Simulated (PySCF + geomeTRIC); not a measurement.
The multiplicity is imposed and other spin states were not computed.

Computed with TPSS-D3(BJ)/def2-SVP (PySCF + geomeTRIC). fastk is a local helper that only speeds up exchange builds. No frequencies were computed at this level.

```python
import json, numpy as np
from pyscf import gto, dft
from fastk import lowrank_exchange
atoms = """
Zn    -0.170794     0.342162     0.085229
N     -0.617971    -0.838860     1.389435
H     -1.604854    -1.003995     1.526150
H     -0.230126    -0.661136     2.304746
F      0.592739     0.652738    -1.396542
"""
def scf(charge, spin, dm0=None):
    mol = gto.M(atom=atoms, basis='def2-svp', ecp={}, charge=charge, spin=spin, verbose=3, max_memory=3780)
    mf = dft.KS(mol, xc='tpss').density_fit(auxbasis="def2-universal-jkfit")
    mf.disp = 'd3bj'
    mf.grids.level = 3
    mf.conv_tol = 1e-8
    mf.max_cycle = 120
    mf.level_shift = 0.25
    mf.kernel(dm0)
    if not mf.converged:
        mf = mf.newton().run(mf.mo_coeff, mf.mo_occ).undo_soscf()
    return mf
mf = scf(0, 0)
from pyscf.geomopt.geometric_solver import kernel as optimize
path = []
done, mol = optimize(mf, maxsteps=120, assert_convergence=False, callback=lambda env: path.append((env["energy"], bool(env["g_scanner"].converged))))
res = dict(converged=bool(done and path[-1][1]), energy=path[-1][0], path=[e for e, c in path], xyz=mol.atom_coords(unit="Angstrom").tolist(), nao=mol.nao)
json.dump(res, open("result.json", "w"))
```

Output:

```
converged SCF energy = -1934.85619910553
Geometry optimization cycle 1
converged SCF energy = -1934.85619910653
cycle 1: E = -1934.85619911  dE = -1934.86  norm(grad) = 0.0491686
Geometry optimization cycle 2
converged SCF energy = -1934.86103614609
cycle 2: E = -1934.86103615  dE = -0.00483704  norm(grad) = 0.0127028
Geometry optimization cycle 3
converged SCF energy = -1934.86314704899
cycle 3: E = -1934.86314705  dE = -0.0021109  norm(grad) = 0.0129516
Geometry optimization cycle 4
converged SCF energy = -1934.86396263051
cycle 4: E = -1934.86396263  dE = -0.000815582  norm(grad) = 0.0113682
Geometry optimization cycle 5
converged SCF energy = -1934.8640827011
cycle 5: E = -1934.8640827  dE = -0.000120071  norm(grad) = 0.00459718
Geometry optimization cycle 6
converged SCF energy = -1934.86411143572
cycle 6: E = -1934.86411144  dE = -2.87346e-05  norm(grad) = 0.000935805
Geometry optimization cycle 7
converged SCF energy = -1934.86411628628
cycle 7: E = -1934.86411629  dE = -4.85057e-06  norm(grad) = 0.00157712
Geometry optimization cycle 8
converged SCF energy = -1934.86405428377
cycle 8: E = -1934.86405428  dE = 6.20025e-05  norm(grad) = 0.0068917
Geometry optimization cycle 9
converged SCF energy = -1934.86412694326
cycle 9: E = -1934.86412694  dE = -7.26595e-05  norm(grad) = 0.00314855
Geometry optimization cycle 10
converged SCF energy = -1934.86414317157
cycle 10: E = -1934.86414317  dE = -1.62283e-05  norm(grad) = 0.000919895
Geometry optimization cycle 11
converged SCF energy = -1934.86414678061
cycle 11: E = -1934.86414678  dE = -3.60904e-06  norm(grad) = 0.000510399
Geometry optimization cycle 12
converged SCF energy = -1934.86415249233
cycle 12: E = -1934.86415249  dE = -5.71172e-06  norm(grad) = 0.000616192
Geometry optimization cycle 13
converged SCF energy = -1934.86415769212
cycle 13: E = -1934.86415769  dE = -5.1998e-06  norm(grad) = 0.000723908
Geometry optimization cycle 14
converged SCF energy = -1934.86415877541
cycle 14: E = -1934.86415878  dE = -1.08329e-06  norm(grad) = 0.000408432
Geometry optimization cycle 15
converged SCF energy = -1934.86415929224
cycle 15: E = -1934.86415929  dE = -5.16824e-07  norm(grad) = 0.000282068
Geometry optimization cycle 16
converged SCF energy = -1934.86415953178
cycle 16: E = -1934.86415953  dE = -2.39545e-07  norm(grad) = 0.000241208
<class 'geometric.internal.Distance'> : 4
<class 'geometric.internal.Angle'> : 4
<class 'geometric.internal.Dihedral'> : 2
<class 'geometric.internal.TranslationX'> : 1
<class 'geometric.internal.TranslationY'> : 1
<class 'geometric.internal.TranslationZ'> : 1
<class 'geometric.internal.RotationA'> : 1
<class 'geometric.internal.RotationB'> : 1
<class 'geometric.internal.RotationC'> : 1
Step    0 : Gradient = 2.199e-02/3.347e-02 (rms/max) Energy = -1934.8561991065
Step    1 : Displace = 5.840e-02/8.592e-02 (rms/max) Trust = 1.000e-01 (=) Grad = 5.681e-03/1.027e-02 (rms/max) E (change) = -1934.8610361461 (-4.837e-03) Quality = 1.336
Step    2 : Displace = 6.367e-02/1.046e-01 (rms/max) Trust = 1.414e-01 (+) Grad = 5.792e-03/8.549e-03 (rms/max) E (change) = -1934.8631470490 (-2.111e-03) Quality = 1.414
Step    3 : Displace = 5.927e-02/1.010e-01 (rms/max) Trust = 2.000e-01 (+) Grad = 5.084e-03/7.241e-03 (rms/max) E (change) = -1934.8639626305 (-8.156e-04) Quality = 1.101
Step    4 : Displace = 9.975e-03/1.662e-02 (rms/max) Trust = 2.828e-01 (+) Grad = 2.056e-03/2.975e-03 (rms/max) E (change) = -1934.8640827011 (-1.201e-04) Quality = 1.265
Step    5 : Displace = 3.778e-03/5.685e-03 (rms/max) Trust = 3.000e-01 (+) Grad = 4.185e-04/6.780e-04 (rms/max) E (change) = -1934.8641114357 (-2.873e-05) Quality = 0.895
Step    6 : Displace = 1.764e-03/2.865e-03 (rms/max) Trust = 3.000e-01 (=) Grad = 7.053e-04/1.045e-03 (rms/max) E (change) = -1934.8641162863 (-4.851e-06) Quality = 0.662
Step    7 : Displace = 1.313e-02/2.149e-02 (rms/max) Trust = 3.000e-01 (=) Grad = 3.082e-03/4.883e-03 (rms/max) E (change) = -1934.8640542838 (+6.200e-05) Quality = -0.952
Step    8 : Displace = 6.628e-03/9.930e-03 (rms/max) Trust = 6.564e-03 (-) Grad = 1.417e-03/2.171e-03 (rms/max) E (change) = -1934.8641269433 (-7.266e-05) Quality = 1.050
Step    9 : Displace = 4.539e-03/7.159e-03 (rms/max) Trust = 9.284e-03 (+) Grad = 4.082e-04/6.119e-04 (rms/max) E (change) = -1934.8641431716 (-1.623e-05) Quality = 1.099
Step   10 : Displace = 1.650e-03/2.850e-03 (rms/max) Trust = 1.313e-02 (+) Grad = 1.909e-04/3.126e-04 (rms/max) E (change) = -1934.8641467806 (-3.609e-06) Quality = 1.345
Step   11 : Displace = 1.948e-03/3.319e-03 (rms/max) Trust = 1.857e-02 (+) Grad = 2.304e-04/3.568e-04 (rms/max) E (change) = -1934.8641524923 (-5.712e-06) Quality = 1.503
Step   12 : Displace = 1.896e-03/2.947e-03 (rms/max) Trust = 2.626e-02 (+) Grad = 3.057e-04/4.277e-04 (rms/max) E (change) = -1934.8641576921 (-5.200e-06) Quality = 1.001
Step   13 : Displace = 6.942e-04/1.251e-03 (rms/max) Trust = 3.713e-02 (+) Grad = 1.592e-04/2.770e-04 (rms/max) E (change) = -1934.8641587754 (-1.083e-06) Quality = 0.707
Step   14 : Displace = 1.238e-03/2.152e-03 (rms/max) Trust = 3.713e-02 (=) Grad = 7.506e-05/1.206e-04 (rms/max) E (change) = -1934.8641592922 (-5.168e-07) Quality = 0.765
Step   15 : Displace = 1.538e-04/2.378e-04 (rms/max) Trust = 5.252e-02 (+) Grad = 3.880e-05/5.905e-05 (rms/max) E (change) = -1934.8641595318 (-2.395e-07) Quality = 6.881
Converged! =D
```

Cost: about 2.2 core-minutes (a rough figure).
